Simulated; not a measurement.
NaMg-, closed-shell singlet (lowest of 2S+1 = 1, 3 at CCSD(T)/def2-TZVPP on PBE0 minima; our sources give no spin for the ground state, which may be another), most abundant isotopes (22.9898 and 23.9850 u). Constants from fifth-degree fits in 1/R to seven points on the lowest solution found; no spin–orbit coupling, no relativity up to Kr; ω_e x_e and α_e move by some per cent with the fit.

Correlated levels freeze the inner cores; with def2 sets outer-core shells near the valence are correlated too.

Run with an electronic-structure code (Gaussian orbitals). Each number belongs to the level named beside it.

```json
[
 {"level": "PBE/def2-TZVPP", "r_e (Å)": "3.7961", "ω_e (cm⁻¹)": "82.5", "ω_e x_e (cm⁻¹)": "0.863", "α_e (cm⁻¹)": "0.00152"},
 {"level": "CCSD(T)/def2-TZVPP", "r_e (Å)": "3.8950", "ω_e (cm⁻¹)": "73.9", "ω_e x_e (cm⁻¹)": "0.746", "α_e (cm⁻¹)": "0.00149"}
]
```

**Question.** Derive the rotational constants, the centrifugal constant, the fundamental, the zero-point energy and the force constant.

**Answer.** 
μ = 11.73843 u.
- PBE/def2-TZVPP: B_e = 16.8576/(μ r_e²) = 0.099657 cm⁻¹; B₀ = B_e − α_e/2 = 0.098898 cm⁻¹; D = 4B_e³/ω_e² = 5.81e-07 cm⁻¹; fundamental ω_e − 2ω_e x_e = 81 cm⁻¹; zero-point energy ω_e/2 − ω_e x_e/4 = 41 cm⁻¹; k = μ(2πcω_e)² = 4.71 N/m; the line J = 1 ← 0 at 2B₀ = 5.930 GHz
- CCSD(T)/def2-TZVPP: B_e = 16.8576/(μ r_e²) = 0.094660 cm⁻¹; B₀ = B_e − α_e/2 = 0.093916 cm⁻¹; D = 4B_e³/ω_e² = 6.21e-07 cm⁻¹; fundamental ω_e − 2ω_e x_e = 72 cm⁻¹; zero-point energy ω_e/2 − ω_e x_e/4 = 37 cm⁻¹; k = μ(2πcω_e)² = 3.78 N/m; the line J = 1 ← 0 at 2B₀ = 5.631 GHz

Doubts at one or more of the structures used: a restricted determinant that unrestricted orbitals would lower (CCSD(T)/def2-TZVPP).

The program is a first-principles code.
